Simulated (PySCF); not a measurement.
Computed IR spectrum (relative IR intensity) of a molecule C3H7BO2. The structure is a stationary point at PBE-D3(BJ)/def2-SVP. One conformer was computed; it need not be the lowest. Computed with PySCF 2.14.0 with PBE-D3(BJ)/def2-SVP. Frequencies are harmonic and unscaled.

Lines under 2 % of the strongest are left out, and lines within 2 cm⁻¹ are merged.

| ν (cm⁻¹) | relative intensity |
|---|---|
| 446 | 2.3 |
| 939 | 12 |
| 956 | 4.7 |
| 1045 | 15 |
| 1096 | 13 |
| 1130 | 4.8 |
| 1183 | 3.4 |
| 1318 | 9.3 |
| 1362 | 12 |
| 1394 | 46 |
| 1442 | 2.7 |
| 1528 | 100 |
| 2946 | 14 |
| 2974 | 13 |
| 3035 | 12 |
| 3041 | 5.1 |

Q: Identify the compound among the candidates.
(A) COB1CCO1
(B) COB1COC1
(C) C[C@H]1OCB1O
(D) C/C=C/B(O)O

A: A, COB1CCO1
